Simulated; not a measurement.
Cell A: HfO2 (P2₁/c), 96 atoms in the cell, the relaxed perfect crystal repeated, atoms not moved again, k-point mesh 2×2×2 on the run's own vectors.

Cell B: a supercell of 96 sites of HfO2 (P2₁/c) with one empty O site amid 3 Hf; spin state with PBE: run without spin, k-point mesh 2×2×2.
```yaml
crystal:
  lattice:
    - [10.32221, 0.00000, -0.01022]
    - [0.00000, 10.42374, 0.00000]
    - [-1.78579, 0.00000, 10.55442]
  atoms:
    - { symbol: Hf, position: [0.13868, 0.22817, 0.35392] }
    - { symbol: Hf, position: [0.36157, 0.27135, 0.14531] }
    - { symbol: Hf, position: [0.36324, 0.47863, 0.39558] }
    - { symbol: Hf, position: [0.13770, 0.02132, 0.10414] }
    - { symbol: O, position: [0.23121, 0.37120, 0.48890] }
    - { symbol: O, position: [0.27524, 0.12879, 0.01198] }
    - { symbol: O, position: [0.27556, 0.12118, 0.26168] }
    - { symbol: O, position: [0.22334, 0.37757, 0.23686] }
    - { symbol: O, position: [0.03323, 0.16337, 0.17507] }
    - { symbol: O, position: [0.46591, 0.33552, 0.32706] }
    - { symbol: O, position: [0.46704, 0.41232, 0.07384] }
    - { symbol: O, position: [0.03363, 0.08616, 0.42462] }
    - { symbol: Hf, position: [0.13817, 0.22811, 0.85331] }
    - { symbol: Hf, position: [0.36528, 0.27629, 0.64180] }
    - { symbol: Hf, position: [0.36213, 0.47912, 0.89455] }
    - { symbol: Hf, position: [0.13864, 0.02207, 0.60458] }
    - { symbol: O, position: [0.22503, 0.37169, 0.98677] }
    - { symbol: O, position: [0.27595, 0.12911, 0.51177] }
    - { symbol: O, position: [0.27447, 0.12039, 0.76230] }
    - { symbol: O, position: [0.22560, 0.37857, 0.73657] }
    - { symbol: O, position: [0.03292, 0.16396, 0.67430] }
    - { symbol: O, position: [0.46861, 0.34052, 0.81913] }
    - { symbol: O, position: [0.03304, 0.08641, 0.92470] }
    - { symbol: Hf, position: [0.13803, 0.72861, 0.35423] }
    - { symbol: Hf, position: [0.36211, 0.77106, 0.14619] }
    - { symbol: Hf, position: [0.36203, 0.97836, 0.39593] }
    - { symbol: Hf, position: [0.13763, 0.52139, 0.10425] }
    - { symbol: O, position: [0.22469, 0.87190, 0.48837] }
    - { symbol: O, position: [0.27537, 0.62859, 0.01179] }
    - { symbol: O, position: [0.27469, 0.62221, 0.26150] }
    - { symbol: O, position: [0.22473, 0.87883, 0.23833] }
    - { symbol: O, position: [0.03276, 0.66362, 0.17463] }
    - { symbol: O, position: [0.46601, 0.83404, 0.32701] }
    - { symbol: O, position: [0.46660, 0.91414, 0.07598] }
    - { symbol: O, position: [0.03379, 0.58552, 0.42451] }
    - { symbol: Hf, position: [0.13755, 0.72886, 0.85464] }
    - { symbol: Hf, position: [0.36188, 0.77153, 0.64591] }
    - { symbol: Hf, position: [0.36186, 0.97859, 0.89549] }
    - { symbol: Hf, position: [0.13856, 0.52245, 0.60457] }
    - { symbol: O, position: [0.22449, 0.87161, 0.98834] }
    - { symbol: O, position: [0.27471, 0.62967, 0.51173] }
    - { symbol: O, position: [0.27467, 0.62209, 0.76216] }
    - { symbol: O, position: [0.22449, 0.87794, 0.73820] }
    - { symbol: O, position: [0.03308, 0.66369, 0.67465] }
    - { symbol: O, position: [0.46682, 0.83615, 0.82531] }
    - { symbol: O, position: [0.46667, 0.91436, 0.57650] }
    - { symbol: O, position: [0.03323, 0.58602, 0.92468] }
    - { symbol: Hf, position: [0.63746, 0.22839, 0.35512] }
    - { symbol: Hf, position: [0.86219, 0.27117, 0.14608] }
    - { symbol: Hf, position: [0.86261, 0.47822, 0.39602] }
    - { symbol: Hf, position: [0.63756, 0.02171, 0.10454] }
    - { symbol: O, position: [0.72492, 0.37147, 0.48868] }
    - { symbol: O, position: [0.77511, 0.12854, 0.01194] }
    - { symbol: O, position: [0.77512, 0.12124, 0.26210] }
    - { symbol: O, position: [0.72480, 0.37821, 0.23860] }
    - { symbol: O, position: [0.53325, 0.16440, 0.17476] }
    - { symbol: O, position: [0.96743, 0.33601, 0.32576] }
    - { symbol: O, position: [0.96627, 0.41374, 0.07538] }
    - { symbol: O, position: [0.53412, 0.08390, 0.42334] }
    - { symbol: Hf, position: [0.63814, 0.22915, 0.85335] }
    - { symbol: Hf, position: [0.86239, 0.27181, 0.64554] }
    - { symbol: Hf, position: [0.86215, 0.47867, 0.89574] }
    - { symbol: Hf, position: [0.63797, 0.02131, 0.60394] }
    - { symbol: O, position: [0.72431, 0.37127, 0.98781] }
    - { symbol: O, position: [0.77535, 0.12856, 0.51195] }
    - { symbol: O, position: [0.77465, 0.12146, 0.76197] }
    - { symbol: O, position: [0.72380, 0.37859, 0.73744] }
    - { symbol: O, position: [0.53454, 0.16854, 0.67021] }
    - { symbol: O, position: [0.96622, 0.33622, 0.82494] }
    - { symbol: O, position: [0.96790, 0.41339, 0.57502] }
    - { symbol: O, position: [0.53267, 0.08750, 0.92348] }
    - { symbol: Hf, position: [0.63785, 0.72756, 0.35528] }
    - { symbol: Hf, position: [0.86180, 0.77140, 0.14628] }
    - { symbol: Hf, position: [0.86243, 0.97848, 0.39632] }
    - { symbol: Hf, position: [0.63770, 0.52108, 0.10444] }
    - { symbol: O, position: [0.72450, 0.87121, 0.48885] }
    - { symbol: O, position: [0.77495, 0.62835, 0.01247] }
    - { symbol: O, position: [0.77513, 0.62115, 0.26236] }
    - { symbol: O, position: [0.72382, 0.87812, 0.23887] }
    - { symbol: O, position: [0.53277, 0.66234, 0.17624] }
    - { symbol: O, position: [0.96644, 0.83594, 0.32569] }
    - { symbol: O, position: [0.96638, 0.91385, 0.07567] }
    - { symbol: O, position: [0.53338, 0.58279, 0.42707] }
    - { symbol: Hf, position: [0.63790, 0.72824, 0.85463] }
    - { symbol: Hf, position: [0.86180, 0.77132, 0.64618] }
    - { symbol: Hf, position: [0.86193, 0.97864, 0.89617] }
    - { symbol: Hf, position: [0.63636, 0.51990, 0.60418] }
    - { symbol: O, position: [0.72429, 0.87142, 0.98860] }
    - { symbol: O, position: [0.77402, 0.62813, 0.51214] }
    - { symbol: O, position: [0.77552, 0.62199, 0.76296] }
    - { symbol: O, position: [0.72417, 0.87857, 0.73843] }
    - { symbol: O, position: [0.53163, 0.66033, 0.67534] }
    - { symbol: O, position: [0.96626, 0.83610, 0.82571] }
    - { symbol: O, position: [0.96669, 0.91404, 0.57597] }
    - { symbol: O, position: [0.53286, 0.58714, 0.92590] }
```

Cell C: a supercell of 96 sites of HfO2 (P2₁/c) with one empty O site amid 4 Hf; spin state with PBE: run without spin, k-point mesh 2×2×2.
```xyz
95
Lattice="10.3222 0.0000 -0.0102 0.0000 10.4237 0.0000 -1.7858 0.0000 10.5544" Properties=species:S:1:pos:R:3 pbc="T T T"
Hf     0.7951     2.3848     3.7368
Hf     3.4776     2.8262     1.5333
Hf     3.0352     4.9841     4.1719
Hf     1.2369     0.2225     1.1005
O      1.4504     3.8911     5.1529
O      2.8219     1.3384     0.1214
O      2.3788     1.2693     2.7620
O      1.8937     3.9472     2.5090
O      0.0367     1.7120     1.8415
O      4.2339     3.4942     3.4316
O      4.6812     4.3146     0.7917
O     -0.4020     0.8844     4.4742
Hf    -0.1020     2.3856     9.0148
Hf     2.5836     2.8351     6.8151
Hf     2.1381     4.9845     9.4509
Hf     0.3381     0.2295     6.3810
O      0.5546     3.8697    10.4294
O      1.9256     1.3398     5.3994
O      1.4829     1.2671     8.0385
O      1.0047     3.9436     7.7963
O     -0.8564     1.7109     7.1150
O      3.3444     3.5013     8.7115
O      3.7840     4.3227     6.0717
O     -1.3054     0.8948     9.7550
Hf     0.7855     7.5902     3.7517
Hf     3.4769     8.0471     1.5402
Hf     3.0412    10.1978     4.1751
Hf     1.2294     5.4355     1.1014
O      1.4771     9.0246     5.1614
O      2.8196     6.5511     0.1267
O      2.3701     6.4860     2.8096
O      1.8971     9.1658     2.5144
O      0.0306     6.9160     1.8333
O      4.2432     8.7214     3.4277
O      4.6779     9.5281     0.7942
O     -0.3932     6.1042     4.4824
Hf    -0.1067     7.5957     9.0097
Hf     2.5697     8.0419     6.8084
Hf     2.1347    10.2004     9.4510
Hf     0.3568     5.4546     6.3789
O      0.5507     9.0822    10.4285
O      1.4897     6.4753     8.0047
O      0.9922     9.1624     7.7904
O     -0.8647     6.9257     7.1183
O      3.3275     8.7032     8.7159
O      3.7879     9.5368     6.0735
O     -1.3040     6.1045     9.7528
Hf     5.9568     2.3832     3.7302
Hf     8.6396     2.8276     1.5274
Hf     8.2035     4.9840     4.1731
Hf     6.3982     0.2214     1.0921
O      6.5977     3.8782     5.1420
O      7.9832     1.3386     0.1149
O      7.5400     1.2646     2.7519
O      7.0585     3.9448     2.5071
O      5.1985     1.7110     1.8315
O      9.4011     3.5014     3.4220
O      9.8445     4.3118     0.7816
O      4.7531     0.8949     4.4700
Hf     5.0602     2.3806     9.0075
Hf     7.7471     2.8368     6.8025
Hf     7.2981     4.9891     9.4417
Hf     5.5049     0.2261     6.3708
O      5.7164     3.8700    10.4222
O      7.0928     1.3450     5.3904
O      6.6446     1.2648     8.0311
O      6.1615     3.9482     7.7833
O      4.3037     1.7168     7.1102
O      8.5028     3.5024     8.6997
O      8.9487     4.3090     6.0511
O      3.8570     0.8909     9.7474
Hf     5.9550     7.5943     3.7315
Hf     8.6397     8.0384     1.5307
Hf     8.1920    10.2001     4.1671
Hf     6.3981     5.4350     1.0931
O      6.6073     9.0861     5.1467
O      7.9800     6.5507     0.1127
O      7.5363     6.4757     2.7535
O      7.0495     9.1576     2.5052
O      5.1894     6.9165     1.8400
O      9.3804     8.7054     3.4337
O      9.8392     9.5307     0.7925
O      4.7311     6.1245     4.4838
Hf     5.0499     7.5952     9.0054
Hf     7.7426     8.0443     6.8065
Hf     7.2981    10.2010     9.4472
Hf     5.5027     5.4405     6.3697
O      5.7130     9.0814    10.4220
O      7.0894     6.5541     5.3895
O      6.6368     6.4797     8.0278
O      6.1584     9.1586     7.7854
O      4.2887     6.9219     7.1057
O      8.4998     8.7109     8.7079
O      8.9484     9.5317     6.0686
O      3.8524     6.1061     9.7509
```

Plane-wave PAW calculations with the program, its default PAW set, cutoff 420 eV. The structures are at rest with PBE, within the held lattices. Neutral cells; Fermi-Dirac smearing of at most 0.05 eV in the solids, energies taken to zero width. Larger cells are relaxed from a start prepared with the learned potential CHGNet till forces fall under 0.03 eV/Å, which some starts already meet. The structures are the rest points that the relaxations reached, not proven lowest. The runs are scalar-relativistic, without spin-orbit coupling. No correction for cell size. A dispersion term ran beside these levels; it doesn't touch the electrons. Gaps are highest filled to lowest empty Kohn-Sham level on the run's k-point mesh, states of defects and surfaces included; edges off the mesh make the true gap smaller, and under 0.08 eV counts as none; a gap is called direct where the least direct separation is within 0.02 eV of it.

Q: Put the candidates in order of band gap (eV), highest first, for PBE.

A: A (4.04), C (1.66), B (1.36)
